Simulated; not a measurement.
The structure below was handed to an optimiser as a first guess. [Ge2H5]+ (intended: bonds 1 Ge–Ge, 5 Ge–H), every atom displaced at random, sigma 0.10 A.

```xyz
7

Ge     1.2107    -0.1420     0.0629
Ge    -1.1540     0.1793     0.0600
H      2.4274     0.9670    -0.0084
H      2.1915    -1.4597     0.0440
H     -1.6693    -0.2612     1.3853
H     -1.4002     1.5911    -0.2759
H     -1.6061    -0.8745    -1.2679
```
Charge +1, spin multiplicity 1.

**Question.** Where does a relaxation with PBE/def2-TZVP, restricted take it?

**Answer.** After 21 energy evaluations the energy has fallen by 14.3 kcal/mol and the intended bonds are there. The end point (Cs): minimum.

Final geometry:
Bonds (Å): Ge1–Ge2 2.468, Ge1–H3 1.549, Ge1–H4 1.549, Ge2–H5 1.545, Ge2–H6 1.534, Ge2–H7 1.534; angles (°): Ge2–Ge1–H3 124.5, Ge2–Ge1–H4 124.5, H3–Ge1–H4 111.0, Ge1–Ge2–H5 98.5, Ge1–Ge2–H6 104.9, Ge1–Ge2–H7 104.9, H5–Ge2–H6 114.2, H5–Ge2–H7 114.1, H6–Ge2–H7 117.4.

Bonds are judged by distance (1.2 times the sum of covalent radii, 1.32 for bridging hydrogen, 1.5 where pieces are held stiffly; atoms across a flat four-ring of two O, N, S or halogen bridges, and doubly bridged s-block atoms, are not joined).
